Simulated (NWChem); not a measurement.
Isomers of C2H4ClFSi, each optimised at B3LYP/6-31G* with NWChem, gas phase unless a solvent is named. Flexible species stand in one conformer each, which need not be the lowest. Pople sets run with spherical d functions. Relative energies count from the lowest isomer at each level and are electronic, without zero-point energy, on those geometries.

A: F/C=C\[SiH2]Cl
B: C(=C(/F)Cl)/[SiH3]
C: F/C=C(/[SiH3])Cl
D: F/C([SiH3])=C\Cl

Task: Which isomer is lowest, and do the levels agree? Levels: B3LYP/6-31G*; PBE/def2-TZVP; B3LYP/def2-TZVP; M06-2X/def2-TZVP; BLYP/def2-TZVP; Hartree-Fock/def2-TZVP; CAM-B3LYP/def2-TZVP.

Result: All put A lowest.
```json
[
 {"quantity": "relative energy, B3LYP/6-31G* (kcal/mol)", "A": "0.0", "B": "34.7", "C": "36.9", "D": "37.8"},
 {"quantity": "relative energy, PBE/def2-TZVP (kcal/mol)", "A": "0.0", "B": "33.6", "C": "36.2", "D": "37.7"},
 {"quantity": "relative energy, B3LYP/def2-TZVP (kcal/mol)", "A": "0.0", "B": "36.2", "C": "38.2", "D": "39.6"},
 {"quantity": "relative energy, M06-2X/def2-TZVP (kcal/mol)", "A": "0.0", "B": "37.6", "C": "39.3", "D": "41.7"},
 {"quantity": "relative energy, BLYP/def2-TZVP (kcal/mol)", "A": "0.0", "B": "34.4", "C": "36.6", "D": "37.7"},
 {"quantity": "relative energy, Hartree-Fock/def2-TZVP (kcal/mol)", "A": "0.0", "B": "41.2", "C": "41.9", "D": "44.2"},
 {"quantity": "relative energy, CAM-B3LYP/def2-TZVP (kcal/mol)", "A": "0.0", "B": "36.7", "C": "38.8", "D": "40.3"}
]
```
